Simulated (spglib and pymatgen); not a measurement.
## VAs in Pnma

Space group Pnma (No. 62); a = 5.8433 Å, b = 3.3617 Å, c = 6.1883 Å, α = 90.00°, β = 90.00°, γ = 90.00°

```
atom  site  symmetry       x       y       z
----  ----  --------  ------  ------  ------
V       4c       .m.  0.0053  0.2500  0.8189
As      4c       .m.  0.1941  0.2500  0.4230
```

**Question.** Decompose the zone-centre vibrations into irreducible representations and say which are IR or Raman active.

**Answer.** Point group mmm, 8 atoms in the primitive cell, 24 modes. Γ = 4Ag + 2B1g + 4B2g + 2B3g + 2Au + 4B1u + 2B2u + 4B3u. Acoustic: B1u + B2u + B3u. IR active: 3B1u + B2u + 3B3u. Raman active: 4Ag + 2B1g + 4B2g + 2B3g. Silent: 2Au. (Labels as in phonopy's character tables, standard setting.)

Structure: Materials Project mp-19940, relaxed with DFT. (spglib and pymatgen; tolerance 0.01 Å.)
